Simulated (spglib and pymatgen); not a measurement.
**ZrNbB₄: one structure**

```
CELL_PARAMETERS angstrom
      3.13844     0.00000     0.00000
     -1.56922     2.71797     0.00000
      0.00000     0.00000     6.88573
ATOMIC_POSITIONS crystal
  Zr 0.00000 0.00000 0.50000
  Nb 0.00000 0.00000 0.00000
  B  0.33333 0.66667 0.75739
  B  0.66667 0.33333 0.24261
  B  0.66667 0.33333 0.75739
  B  0.33333 0.66667 0.24261
```

**Question.** Compute the reciprocal basis b1, b2, b3 (a_i·b_j = 2π δ_ij).

**Answer.** rows in 1/Å:
```
2.0020  1.1559  0.0000
0.0000  2.3117  0.0000
0.0000  0.0000  0.9125
```

Zone volume 4.223 Å⁻³.

**Question.** How many irreducible k-points remain of a Γ-centred 12×12×6 mesh, with time reversal?

**Answer.** 76 of 864.

**Question.** Give a standard band path and its points in this reciprocal basis.

**Answer.** This is not unique; one that fits is the path of Hinuma et al. (seekpath, lattice type hP2): Γ–M, M–K, K–Γ, Γ–A, A–L, L–H, H–A, L–M, H–K.

| point | k1 | k2 | k3 |
|---|---|---|---|
| Γ | 0.0000 | 0.0000 | 0.0000 |
| M | 0.5000 | 0.0000 | 0.0000 |
| K | 0.3333 | 0.3333 | 0.0000 |
| A | 0.0000 | 0.0000 | 0.5000 |
| L | 0.5000 | 0.0000 | 0.5000 |
| H | 0.3333 | 0.3333 | 0.5000 |

Structure: Materials Project mp-1215211, relaxed with DFT. Analysis: spglib and pymatgen, 0.01 Å.
